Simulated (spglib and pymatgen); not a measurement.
Space group C2/c (No. 15); a = 9.870 Å, b = 8.117 Å, c = 8.014 Å, α = 90.00°, β = 96.28°, γ = 90.00°

| atom | site | symmetry | x | y | z |
|---|---|---|---|---|---|
| K | 8f | 1 | 0.1992 | 0.4983 | 0.0346 |
| V | 4e | 2 | 0.0000 | 0.2027 | 0.2500 |
| H | 8f | 1 | 0.0262 | 0.1248 | 0.6551 |
| O | 4e | 2 | 0.0000 | 0.0568 | 0.7500 |
| F | 4e | 2 | 0.0000 | 0.4503 | 0.2500 |
| F | 8f | 1 | 0.1857 | 0.1990 | 0.1896 |
| F | 8f | 1 | 0.0728 | 0.2051 | 0.4888 |

Problem. Generate every atomic position in the conventional cell.

Solution. 44 atoms, in fractional coordinates:

```
atom       x       y       z
----  ------  ------  ------
K     0.1992  0.4983  0.0346
K     0.1992  0.5017  0.5346
K     0.3008  0.0017  0.9654
K     0.3008  0.9983  0.4654
K     0.6992  0.0017  0.5346
K     0.6992  0.9983  0.0346
K     0.8008  0.4983  0.4654
K     0.8008  0.5017  0.9654
V     0.0000  0.2027  0.2500
V     0.0000  0.7973  0.7500
V     0.5000  0.2973  0.7500
V     0.5000  0.7027  0.2500
H     0.0262  0.1248  0.6551
H     0.0262  0.8752  0.1551
H     0.4738  0.3752  0.3449
H     0.4738  0.6248  0.8449
H     0.5262  0.3752  0.1551
H     0.5262  0.6248  0.6551
H     0.9738  0.1248  0.8449
H     0.9738  0.8752  0.3449
O     0.0000  0.0568  0.7500
O     0.0000  0.9432  0.2500
O     0.5000  0.4432  0.2500
O     0.5000  0.5568  0.7500
F     0.0000  0.4503  0.2500
F     0.0000  0.5497  0.7500
F     0.5000  0.0497  0.7500
F     0.5000  0.9503  0.2500
F     0.1857  0.1990  0.1896
F     0.1857  0.8010  0.6896
F     0.3143  0.3010  0.8104
F     0.3143  0.6990  0.3104
F     0.6857  0.3010  0.6896
F     0.6857  0.6990  0.1896
F     0.8143  0.1990  0.3104
F     0.8143  0.8010  0.8104
F     0.0728  0.2051  0.4888
F     0.0728  0.7949  0.9888
F     0.4272  0.2949  0.5112
F     0.4272  0.7051  0.0112
F     0.5728  0.2949  0.9888
F     0.5728  0.7051  0.4888
F     0.9272  0.2051  0.0112
F     0.9272  0.7949  0.5112
```

The structure is the DFT-relaxed one (GGA, GGA+U or r2SCAN) of Materials Project entry mp-23839. Worked out with spglib and pymatgen to 0.01 Å.
